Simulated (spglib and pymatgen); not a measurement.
**PrInCu₅ structure problem**

Here is the system:

```
PrInCu5
1.0
    8.30849     0.00000     0.00000
    0.00000     5.06940     0.00000
    0.00000     0.00000    10.53408
Pr In Cu
4 4 20
Direct
  0.25638   0.25000   0.55837
  0.74362   0.75000   0.44163
  0.24362   0.75000   0.05837
  0.75638   0.25000   0.94163
  0.14026   0.25000   0.86057
  0.85974   0.75000   0.13943
  0.35974   0.75000   0.36057
  0.64026   0.25000   0.63943
  0.31839   0.25000   0.24473
  0.68161   0.75000   0.75527
  0.18161   0.75000   0.74473
  0.81839   0.25000   0.25527
  0.06737   0.00076   0.31296
  0.93263   0.99924   0.68704
  0.43263   0.99924   0.81296
  0.56737   0.00076   0.18704
  0.56737   0.49924   0.18704
  0.43263   0.50076   0.81296
  0.93263   0.50076   0.68704
  0.06737   0.49924   0.31296
  0.06085   0.25000   0.10876
  0.93915   0.75000   0.89124
  0.43915   0.75000   0.60876
  0.56085   0.25000   0.39124
  0.41672   0.25000   0.01540
  0.58328   0.75000   0.98460
  0.08328   0.75000   0.51540
  0.91672   0.25000   0.48460
```

**Question.** Find the space group, the conventional cell and the occupied Wyckoff positions.

**Answer.** Orthorhombic, point group mmm, Pearson symbol oP28; the primitive cell holds 28 atoms. Sites, in one of the equivalent choices of origin:

Space group Pnma (No. 62); a = 8.308 Å, b = 5.069 Å, c = 10.534 Å, α = 90.00°, β = 90.00°, γ = 90.00°

| atom | site | symmetry | x | y | z |
|---|---|---|---|---|---|
| Pr | 4c | .m. | 0.2436 | 0.7500 | 0.0584 |
| In | 4c | .m. | 0.1403 | 0.2500 | 0.8606 |
| Cu | 4c | .m. | 0.3184 | 0.2500 | 0.2447 |
| Cu | 8d | 1 | 0.0674 | 0.0008 | 0.3130 |
| Cu | 4c | .m. | 0.0608 | 0.2500 | 0.1088 |
| Cu | 4c | .m. | 0.4167 | 0.2500 | 0.0154 |

Coordinates from mp-1209796 of the Materials Project (computed, not measured). Worked out with spglib and pymatgen to 0.01 Å.
